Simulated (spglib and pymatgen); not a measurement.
A powder of Na3Sr3GaAs4 is hexagonal.

Simulated powder pattern, Cu Kα, λ = 1.54184 Å (kinematic, ideal powder, no thermal factors, no anomalous dispersion; the 18 strongest lines at most, above 1 %, up to 2θ = 90°):

| 2θ (°) | I/Imax (%) |
|---|---|
| 10.54 | 75 |
| 15.73 | 14 |
| 24.22 | 30 |
| 30.53 | 41 |
| 31.76 | 100 |
| 34.15 | 23 |
| 36.91 | 15 |
| 37.06 | 15 |
| 37.10 | 70 |
| 41.64 | 20 |
| 48.79 | 8.2 |
| 49.63 | 17 |
| 51.31 | 9.4 |
| 56.11 | 11 |
| 60.38 | 20 |
| 62.07 | 8.4 |
| 63.56 | 10 |
| 71.25 | 11 |

Q: What lattice and cell parameters give these lines?

A: Centring P, a = 9.6922 Å, b = 9.6922 Å, c = 7.6014 Å, α = 90.00°, β = 90.00°, γ = 120.00°. Lines: 10.54° (1 0 -1 0), 15.73° (1 0 -1 1), 24.22° (2 0 -2 1), 30.53° (2 1 -3 1), 31.76° (2 0 -2 2), 34.15° (3 0 -3 1), 36.91° (2 1 -3 2), 37.06° (1 0 -1 3), 37.10° (2 2 -4 0), 41.64° (2 0 -2 3), 48.79° (3 2 -5 1), 49.63° (4 0 -4 2), 51.31° (4 1 -5 1), 56.11° (5 0 -5 1), 60.38° (3 2 -5 3), 62.07° (2 2 -4 4), 63.56° (4 2 -6 2), 71.25° (5 2 -7 1). The structure behind the pattern has space group P6₃mc (No. 186); the lines alone need not fix it.

Structure: Materials Project mp-10097, relaxed with DFT. Analysis: spglib and pymatgen, 0.01 Å.
